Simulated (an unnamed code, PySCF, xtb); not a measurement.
Potential energy curve for SiH, doublet.

- GFN1-xTB (xtb)
- MRCISD+Q = FIC MRCISD+Q on CASSCF(5,5)/cc-pVDZ, frozen core (unnamed code)
- UKS-B3LYP/LANL2DZ = unrestricted B3LYP/LANL2DZ, with its core potentials past Ne (PySCF)

Total energies in hartree (comparable only within one method and basis):

```json
[
 {"R / Å": "1.15", "GFN1-xTB": "-2.15311", "MRCISD+Q": "-289.44505", "UKS-B3LYP/LANL2DZ": "-4.29848"},
 {"R / Å": "1.23", "GFN1-xTB": "-2.18939", "MRCISD+Q": "-289.47909", "UKS-B3LYP/LANL2DZ": "-4.33227"},
 {"R / Å": "1.28", "GFN1-xTB": "-2.20339", "MRCISD+Q": "-289.49380", "UKS-B3LYP/LANL2DZ": "-4.34686"},
 {"R / Å": "1.38", "GFN1-xTB": "-2.21887", "MRCISD+Q": "-289.51214", "UKS-B3LYP/LANL2DZ": "-4.36509"},
 {"R / Å": "1.46", "GFN1-xTB": "-2.22366", "MRCISD+Q": "-289.51898", "UKS-B3LYP/LANL2DZ": "-4.37199"},
 {"R / Å": "1.48", "GFN1-xTB": "-2.22416", "MRCISD+Q": "-289.51987", "UKS-B3LYP/LANL2DZ": "-4.37292"},
 {"R / Å": "1.53", "GFN1-xTB": "-2.22444", "MRCISD+Q": "-289.52092", "UKS-B3LYP/LANL2DZ": "-4.37410"},
 {"R / Å": "1.57", "GFN1-xTB": "-2.22385", "MRCISD+Q": "-289.52074", "UKS-B3LYP/LANL2DZ": "-4.37405"},
 {"R / Å": "1.63", "GFN1-xTB": "-2.22185", "MRCISD+Q": "-289.51910", "UKS-B3LYP/LANL2DZ": "-4.37265"},
 {"R / Å": "1.69", "GFN1-xTB": "-2.21873", "MRCISD+Q": "-289.51618", "UKS-B3LYP/LANL2DZ": "-4.36999"},
 {"R / Å": "1.79", "GFN1-xTB": "-2.21174", "MRCISD+Q": "-289.50935", "UKS-B3LYP/LANL2DZ": "-4.36355"},
 {"R / Å": "1.93", "GFN1-xTB": "-2.20006", "MRCISD+Q": "-289.49749", "UKS-B3LYP/LANL2DZ": "-4.35194"},
 {"R / Å": "2.11", "GFN1-xTB": "-2.18406", "MRCISD+Q": "-289.48109", "UKS-B3LYP/LANL2DZ": "-4.33502"},
 {"R / Å": "2.31", "GFN1-xTB": "-2.16543", "MRCISD+Q": "-289.46392", "UKS-B3LYP/LANL2DZ": "-4.31592"},
 {"R / Å": "2.51", "GFN1-xTB": "-2.14621", "MRCISD+Q": "-289.44938", "UKS-B3LYP/LANL2DZ": "-4.29894"},
 {"R / Å": "2.73", "GFN1-xTB": "-2.12538", "MRCISD+Q": "-289.43711", "UKS-B3LYP/LANL2DZ": "-4.27890"},
 {"R / Å": "3.05", "GFN1-xTB": "-2.09813", "MRCISD+Q": "-289.42589", "UKS-B3LYP/LANL2DZ": "-4.26516"},
 {"R / Å": "3.43", "GFN1-xTB": "-2.07352", "MRCISD+Q": "-289.41972", "UKS-B3LYP/LANL2DZ": "-4.25753"},
 {"R / Å": "3.81", "GFN1-xTB": "-2.05788", "MRCISD+Q": "-289.41738", "UKS-B3LYP/LANL2DZ": "-4.25423"},
 {"R / Å": "4.13", "GFN1-xTB": "-2.05033", "MRCISD+Q": "-289.41660", "UKS-B3LYP/LANL2DZ": "-4.25300"},
 {"R / Å": "4.63", "GFN1-xTB": "-2.04517", "MRCISD+Q": "-289.41540", "UKS-B3LYP/LANL2DZ": "-4.25221"},
 {"R / Å": "5.37", "GFN1-xTB": "—", "MRCISD+Q": "—", "UKS-B3LYP/LANL2DZ": "-4.25191"},
 {"R / Å": "6.08", "GFN1-xTB": "—", "MRCISD+Q": "—", "UKS-B3LYP/LANL2DZ": "-4.25188"}
]
```

Dashes: no converged value, or the column stops at the first point that the program doubted or that broke a chosen test of continuity, which isn't proof of a fault.

The unrestricted determinant behind UKS-B3LYP/LANL2DZ is spin-contaminated at 2.51 to 6.08 Å (<S²> up to 1.7, against 0.75 for a pure doublet).
